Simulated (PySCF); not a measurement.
Gas-phase reaction: 2 Al + Cl2 + 4 H = 2 AlH2Cl

Energies from PySCF (xtb for GFN2), thermal terms from the rigid-rotor harmonic-oscillator model, ideal gas at 1 bar. † marks an energy on the PBE0/def2-TZVP geometry and frequencies; other levels use their own. MP2 and CCSD(T) freeze the core. Open shells (unrestricted): Al (multiplicity 2, electronic degeneracy 6), H (multiplicity 2); the rest are closed-shell singlets. GFN2 has no spin-polarisation term. Spin-orbit splitting is ignored; it lowers the true energy and changes the entropy of Al. AlH2Cl: computed as isolated molecules; such fragments, hydroxides, amides, oligomers or adducts are transient or little studied in the gas. MP2 isn't extrapolated to the basis-set limit; its ΔH°(298 K) is -1726.1 kJ in def2-SVP and -1750.5 kJ in def2-TZVPP. CCSD(T) isn't extrapolated to the basis-set limit; its ΔH°(298 K) is -1728.0 kJ in def2-SVP and -1753.7 kJ in def2-TZVPP. The harmonic model lacks anharmonicity and excited electronic states, which grow with temperature; levels with a mode under 35 cm⁻¹ are left out.

ΔH° and ΔS° at 298 K: CCSD(T)/def2-SVP† -1728 kJ, -505 J/K; GFN2-xTB -2471 kJ, -506 J/K; HF/def2-TZVP† -1508 kJ, -505 J/K; MP2/def2-SVP† -1726 kJ, -505 J/K; PBE0/def2-SVP† -1743 kJ, -505 J/K; PBE0/def2-TZVP -1716 kJ, -505 J/K.

Question: With the heat capacities included, give log10 K (1 bar) at 600, 800, 1000, 1200, 1400 K from CCSD(T)/def2-SVP†, GFN2-xTB, HF/def2-TZVP†, MP2/def2-SVP†, PBE0/def2-SVP†, PBE0/def2-TZVP.

Answer: 
```tsv
T (K)	CCSD(T)/def2-SVP†	GFN2-xTB	HF/def2-TZVP†	MP2/def2-SVP†	PBE0/def2-SVP†	PBE0/def2-TZVP
600	123.6	188.2	104.5	123.4	124.9	122.6
800	85.6	134.1	71.3	85.5	86.6	84.9
1000	62.8	101.5	51.3	62.7	63.6	62.2
1200	47.6	79.8	38.0	47.5	48.2	47.1
1400	36.7	64.3	28.5	36.6	37.2	36.2
```
